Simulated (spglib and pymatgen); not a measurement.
Simulated powder pattern, Cu Kα, λ = 1.54184 Å (kinematic, ideal powder, no thermal factors, no anomalous dispersion; the 14 strongest lines at most, above 1 %, up to 2θ = 90°):

| 2θ (°) | I/Imax (%) |
|---|---|
| 30.84 | 100 |
| 35.76 | 38 |
| 51.47 | 46 |
| 61.21 | 44 |
| 64.25 | 11 |
| 75.76 | 7.0 |
| 84.00 | 19 |
| 86.71 | 15 |

Pick the candidate that matches the pattern.
A. Nb5Pt3O, P6₃/mcm (No. 193), a = b = 8.0605 Å, c = 5.0784 Å, α = β = 90.00°, γ = 120.00°
B. Lu2Pt2O7, Fd-3m, origin choice 1 (No. 227), a = b = c = 10.0443 Å, α = β = γ = 90.00°
C. K3(PtO2)2, Cmcm (No. 63), a = 6.0569 Å, b = 9.2057 Å, c = 11.6839 Å, α = β = γ = 90.00°
D. Lu6TeO12, R-3, hexagonal axes (No. 148), a = b = 9.5355 Å, c = 9.0510 Å, α = β = 90.00°, γ = 120.00°

B, Lu2Pt2O7, Fd-3m, origin choice 1 (No. 227), a = b = c = 10.0443 Å, α = β = γ = 90.00°

Other candidates: Lu6TeO12, DFT-relaxed, Materials Project mp-755804; Nb5Pt3O, DFT-relaxed, Materials Project mp-17525; K3(PtO2)2, DFT-relaxed, Materials Project mp-27566.

Coordinates from mp-753414 of the Materials Project (computed, not measured). By spglib and pymatgen, symprec 0.01 Å.
